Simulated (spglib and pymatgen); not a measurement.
An unreduced description of a crystal follows.

```xyz
12
Lattice="0.0000 5.6429 7.9540 2.4434 4.2322 0.0000 2.4434 1.4107 -15.9079" Properties=species:S:1:pos:R:3 pbc="T T T"
Gd     2.5177     2.5056   -14.4424
Mg     2.5177     5.3271    -7.5964
Mg     2.5177     2.5056   -11.3857
Mg     2.5177     5.3271   -10.4836
Ni     2.5177     3.9121    -4.9661
Ni     2.5177     8.1485     0.9445
Ni     3.7357     4.6238   -12.9200
Ni     1.2996     1.8023    -4.9661
Ni     3.7516     7.4361    -9.0162
Ni     2.5177     6.7519    -1.0623
Ni     1.2837     4.6146    -1.0623
Ni     2.5177     5.3271    -3.0165
```

What is the symmetry of this crystal? Give space group, standard cell and sites.

Trigonal, point group 3m, Pearson symbol hR12; the primitive cell holds 12 atoms. Sites, in one of the equivalent choices of origin:

Space group R3m, hexagonal axes (No. 160); a = b = 4.8869 Å, c = 23.8619 Å, α = β = 90.00°, γ = 120.00°

| atom | site | symmetry | x | y | z |
|---|---|---|---|---|---|
| Gd | 3a | 3m | 0.0000 | 0.0000 | 0.9996 |
| Mg | 3a | 3m | 0.0000 | 0.0000 | 0.5004 |
| Mg | 3a | 3m | 0.0000 | 0.0000 | 0.8715 |
| Mg | 3a | 3m | 0.0000 | 0.0000 | 0.3794 |
| Ni | 9b | .m | 0.1672 | 0.3343 | 0.2691 |
| Ni | 9b | .m | 0.3367 | 0.1683 | 0.1055 |
| Ni | 3a | 3m | 0.0000 | 0.0000 | 0.1874 |
| Ni | 3a | 3m | 0.0000 | 0.0000 | 0.6881 |

Coordinates from mp-1224816 of the Materials Project (computed, not measured). Analysis: spglib and pymatgen, 0.01 Å.
